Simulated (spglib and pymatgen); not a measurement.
This cell was written in a non-standard basis with a shifted origin.

```yaml
crystal:
  lattice:
    - [-0.00572, 0.00000, 6.18074]
    - [5.44679, 2.91644, 0.00000]
    - [0.00572, 2.91644, -6.18074]
  atoms:
    - { symbol: As, position: [0.24667, 0.31677, 0.82023] }
    - { symbol: As, position: [0.19913, 0.65193, 0.48507] }
    - { symbol: As, position: [0.41080, 0.16795, 0.46905] }
    - { symbol: As, position: [0.03500, 0.80075, 0.83625] }
    - { symbol: Cr, position: [0.22290, 0.98435, 0.65265] }
    - { symbol: Fe, position: [0.72290, 0.48435, 0.65265] }
```

### Question
Determine the space group and list the independent atoms.

### Answer
Monoclinic, point group 2/m, Pearson symbol mP6; the primitive cell holds 6 atoms. Sites, in one of the equivalent choices of origin:

Space group P2/m (No. 10); a = 5.447 Å, b = 2.916 Å, c = 6.181 Å, α = γ = 90.00°, β = 90.05°

| atom | site | symmetry | x | y | z |
|---|---|---|---|---|---|
| Cr | 1h | 2/m | 0.5000 | 0.5000 | 0.5000 |
| Fe | 1a | 2/m | 0.0000 | 0.0000 | 0.0000 |
| As | 2n | m | 0.3164 | 0.5000 | 0.1285 |
| As | 2m | m | 0.1676 | 0.0000 | 0.6438 |

The structure is the DFT-relaxed one (GGA, GGA+U or r2SCAN) of Materials Project entry mp-1226236. By spglib and pymatgen, symprec 0.01 Å.
